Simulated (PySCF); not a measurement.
Gas-phase reaction: 2 BH2Cl → BH + Cl2 + BH3

Energies from PySCF (xtb for GFN2), thermal terms from the rigid-rotor harmonic-oscillator model, ideal gas at 1 bar. † marks an energy on the PBE0/def2-TZVP geometry and frequencies; other levels use their own. MP2 freezes the core. 6-31G* has spherical d functions here. All species are closed-shell singlets. B3LYP is the form with VWN-RPA correlation. BH2Cl: computed as isolated molecules; such fragments, hydroxides, amides, oligomers or adducts are transient or little studied in the gas. MP2 isn't extrapolated to the basis-set limit; its ΔH°(298 K) is 784.1 kJ in def2-SVP and 744.6 kJ in def2-TZVPP. The harmonic model lacks anharmonicity and excited electronic states, which grow with temperature; levels with a mode under 35 cm⁻¹ are left out.

ΔH° and ΔS° at 298 K: B3LYP/6-31G* 740 kJ, 115 J/K; GFN2-xTB 698 kJ, 114 J/K; M06-2X/def2-TZVP† 719 kJ, 114 J/K; MP2/def2-SVP† 784 kJ, 114 J/K; PBE/def2-TZVP† 728 kJ, 114 J/K; ωB97M-V/def2-TZVP† 713 kJ, 114 J/K.

Question: With the heat capacities included, give log10 K (1 bar) at 500, 1000, 1600, 2000, 2500 K from B3LYP/6-31G*, GFN2-xTB, M06-2X/def2-TZVP†, MP2/def2-SVP†, PBE/def2-TZVP†, ωB97M-V/def2-TZVP†.

Answer: 
```json
[
 {"T (K)": "500", "B3LYP/6-31G*": "-71.2", "GFN2-xTB": "-66.9", "M06-2X/def2-TZVP†": "-69.1", "MP2/def2-SVP†": "-75.9", "PBE/def2-TZVP†": "-70.0", "ωB97M-V/def2-TZVP†": "-68.5"},
 {"T (K)": "1000", "B3LYP/6-31G*": "-32.4", "GFN2-xTB": "-30.3", "M06-2X/def2-TZVP†": "-31.4", "MP2/def2-SVP†": "-34.8", "PBE/def2-TZVP†": "-31.8", "ωB97M-V/def2-TZVP†": "-31.1"},
 {"T (K)": "1600", "B3LYP/6-31G*": "-17.9", "GFN2-xTB": "-16.6", "M06-2X/def2-TZVP†": "-17.3", "MP2/def2-SVP†": "-19.4", "PBE/def2-TZVP†": "-17.5", "ωB97M-V/def2-TZVP†": "-17.1"},
 {"T (K)": "2000", "B3LYP/6-31G*": "-13.0", "GFN2-xTB": "-12.1", "M06-2X/def2-TZVP†": "-12.6", "MP2/def2-SVP†": "-14.3", "PBE/def2-TZVP†": "-12.8", "ωB97M-V/def2-TZVP†": "-12.4"},
 {"T (K)": "2500", "B3LYP/6-31G*": "-9.2", "GFN2-xTB": "-8.5", "M06-2X/def2-TZVP†": "-8.8", "MP2/def2-SVP†": "-10.2", "PBE/def2-TZVP†": "-9.0", "ωB97M-V/def2-TZVP†": "-8.7"}
]
```
